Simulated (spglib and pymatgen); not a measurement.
HfTl8(MoO4)6: one structure

```cif
data_Hf2Mo12O48Tl16
_chemical_formula_sum 'Hf2 Tl16 Mo12 O48'
_space_group_name_H-M_alt 'C2/m'
_space_group_IT_number 12
_space_group_name_Hall '-C 2y'
_cell_length_a 10.18602
_cell_length_b 19.23879
_cell_length_c 8.00524
_cell_angle_alpha 90.000
_cell_angle_beta 108.618
_cell_angle_gamma 90.000
loop_
_space_group_symop_operation_xyz
  'x, y, z'
  '-x, -y, -z'
  '-x, y, -z'
  'x, -y, z'
  'x+1/2, y+1/2, z'
  '-x+1/2, -y+1/2, -z'
  '-x+1/2, y+1/2, -z'
  'x+1/2, -y+1/2, z'
loop_
_atom_site_label
_atom_site_type_symbol
_atom_site_symmetry_multiplicity
_atom_site_Wyckoff_symbol
_atom_site_fract_x
_atom_site_fract_y
_atom_site_fract_z
_atom_site_occupancy
Hf1 Hf 2 a 0.00000 0.00000 0.00000 1
Tl1 Tl 4 i 0.21490 0.00000 0.64110 1
Tl2 Tl 8 j 0.18980 0.32610 0.10310 1
Tl3 Tl 4 h 0.50000 0.16640 0.50000 1
Mo1 Mo 8 j 0.10200 0.15780 0.29170 1
Mo2 Mo 4 i 0.38750 0.00000 0.21320 1
O1 O 8 j 0.01580 0.07530 0.19230 1
O2 O 8 j 0.24010 0.17530 0.20740 1
O3 O 8 j 0.48700 0.27010 0.22920 1
O4 O 8 j 0.17290 0.15020 0.52560 1
O5 O 8 j 0.48790 0.07460 0.20040 1
O6 O 4 i 0.21490 0.00000 0.03590 1
O7 O 4 i 0.34950 0.00000 0.41490 1
```

**Question.** List the strongest reflections for Cu Kα1 radiation (λ = 1.54056 Å).

**Answer.** Simulated powder pattern, Cu Kα1, λ = 1.54056 Å (kinematic, ideal powder, no thermal factors, no anomalous dispersion; the 30 strongest lines at most, above 1 %, up to 2θ = 90°):

```
2θ (°)  d (Å)  I/Imax (%)       hkl
------  -----  ----------  --------
16.58   5.342         9.4     (130)
17.62   5.030         5.8     (111)
24.80   3.587         6.9     (201)
26.28   3.388         100  (-1 3 2)
26.50   3.361          47     (221)
26.80   3.324          44  (-3 1 1)
27.80   3.206          47     (060)
29.89   2.986          10  (-3 3 1)
31.08   2.875          27     (241)
35.35   2.537          20  (-3 5 1)
37.58   2.392         7.6  (-2 6 2)
39.87   2.259          13     (113)
42.12   2.144         5.9     (133)
42.38   2.131          11  (-3 7 1)
43.78   2.066          11  (-4 2 3)
45.37   1.997          12     (281)
45.42   1.995          12  (-2 0 4)
46.33   1.958         9.1     (153)
46.88   1.936         8.8  (-4 4 3)
48.26   1.884          17  (-1 9 2)
49.25   1.849          18     (530)
50.88   1.793         7.0     (402)
54.09   1.694          12  (-2 6 4)
54.32   1.687         6.9  (-6 0 2)
57.43   1.603         6.5  (0 12 0)
58.02   1.588         6.2  (-4 8 3)
58.96   1.565          11     (462)
62.11   1.493          11  (-6 6 2)
65.04   1.433         7.7     (590)
66.27   1.409         6.8     (334)
```

Coordinates from mp-645513 of the Materials Project (computed, not measured). (spglib and pymatgen; tolerance 0.01 Å.)
